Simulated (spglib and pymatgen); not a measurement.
```cif
data_Ba6Bi8Li8
_chemical_formula_sum 'Ba6 Li8 Bi8'
_space_group_name_H-M_alt 'Immm'
_space_group_IT_number 71
_space_group_name_Hall '-I 2 2'
_cell_length_a 5.13533
_cell_length_b 7.85191
_cell_length_c 16.86998
_cell_angle_alpha 90.000
_cell_angle_beta 90.000
_cell_angle_gamma 90.000
loop_
_atom_site_label
_atom_site_type_symbol
_atom_site_symmetry_multiplicity
_atom_site_Wyckoff_symbol
_atom_site_fract_x
_atom_site_fract_y
_atom_site_fract_z
_atom_site_occupancy
Ba1 Ba 4 j 0.00000 0.50000 0.13126 1
Ba2 Ba 2 a 0.00000 0.00000 0.00000 1
Li1 Li 8 l 0.00000 0.30699 0.32516 1
Bi1 Bi 4 i 0.00000 0.00000 0.21369 1
Bi2 Bi 4 h 0.00000 0.19247 0.50000 1
```

**Question.** How many optical modes are there at Γ, of which symmetry, and which show in IR and Raman spectra?

**Answer.** Point group mmm, 11 atoms in the primitive cell, 33 modes. Γ = 5Ag + 2B1g + 3B2g + 5B3g + Au + 6B1u + 6B2u + 5B3u. Acoustic: B1u + B2u + B3u. IR active: 5B1u + 5B2u + 4B3u. Raman active: 5Ag + 2B1g + 3B2g + 5B3g. Silent: Au. (Labels as in phonopy's character tables, standard setting.)

Structure: Materials Project mp-1095231, relaxed with DFT. By spglib and pymatgen, symprec 0.01 Å.
